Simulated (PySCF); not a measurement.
Gas-phase reaction: 6 BHCl2 ⇌ 4 BCl3 + B2H6

Energies from PySCF, thermal terms from the rigid-rotor harmonic-oscillator model, ideal gas at 1 bar. † marks an energy on the PBE0/def2-TZVP geometry and frequencies. CCSD(T) freezes the core. All species are closed-shell singlets. B3LYP is the form with VWN-RPA correlation. CCSD(T) isn't extrapolated to the basis-set limit; its ΔH°(298 K) is -69.4 kJ in def2-SVP and -70.3 kJ in def2-TZVPP. The harmonic model lacks anharmonicity and excited electronic states, which grow with temperature; levels with a mode under 35 cm⁻¹ are left out.

ΔH° and ΔS° at 298 K: B3LYP/def2-TZVP† -46 kJ, -217 J/K; CCSD(T)/def2-TZVPP† -70 kJ, -217 J/K; HF/def2-TZVP† 23 kJ, -217 J/K; M06-2X/def2-TZVP† -73 kJ, -217 J/K.

### Question
With the heat capacities included, give log10 K (1 bar) at 800, 1200, 1800, 2000, 2500 K from B3LYP/def2-TZVP†, CCSD(T)/def2-TZVPP†, HF/def2-TZVP†, M06-2X/def2-TZVP†.

### Answer
```
T (K)  B3LYP/def2-TZVP†  CCSD(T)/def2-TZVPP†  HF/def2-TZVP†  M06-2X/def2-TZVP†
-----  ----------------  -------------------  -------------  -----------------
800                -8.2                 -6.6          -12.7               -6.4
1200               -9.0                 -8.0          -12.0               -7.9
1800               -9.5                 -8.8          -11.5               -8.7
2000               -9.5                 -8.9          -11.4               -8.8
2500               -9.6                 -9.1          -11.1               -9.1
```
